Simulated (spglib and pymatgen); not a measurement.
Space group R-3m, hexagonal axes (No. 166); a = b = 3.943 Å, c = 21.892 Å, α = β = 90.00°, γ = 120.00°

```csv
atom,site,symmetry,x,y,z
K,3a,-3m,0.0000,0.0000,0.0000
Lu,3b,-3m,0.0000,0.0000,0.5000
S,6c,3m,0.0000,0.0000,0.2330
```

Decompose the zone-centre vibrations into irreducible representations and say which are IR or Raman active.

Point group -3m, 4 atoms in the primitive cell, 12 modes. Γ = A1g + Eg + 3A2u + 3Eu. Acoustic: A2u + Eu. IR active: 2A2u + 2Eu. Raman active: A1g + Eg. Silent: none. (Labels as in phonopy's character tables, standard setting.)

State what symmetry allows for the dielectric, piezoelectric and elastic tensors.


| Property | Result |
|---|---|
| Point group | -3m |
| Centre of inversion | yes |
| Chiral (Sohncke) group | no |
| Spontaneous polarisation | forbidden |
| Dielectric tensor | 2 independent; non-zero ε11, ε22, ε33 |
| Piezoelectric tensor | all zero |
| Elastic tensor | 6 independent; non-zero C11, C12, C13, C14, C22, C23, C24, C33, C44, C55, C56, C66 |

(Cartesian frame: a along x, b in the xy plane; Voigt indices.)

The structure is the DFT-relaxed one (GGA, GGA+U or r2SCAN) of Materials Project entry mp-1007636. By spglib and pymatgen, symprec 0.01 Å.
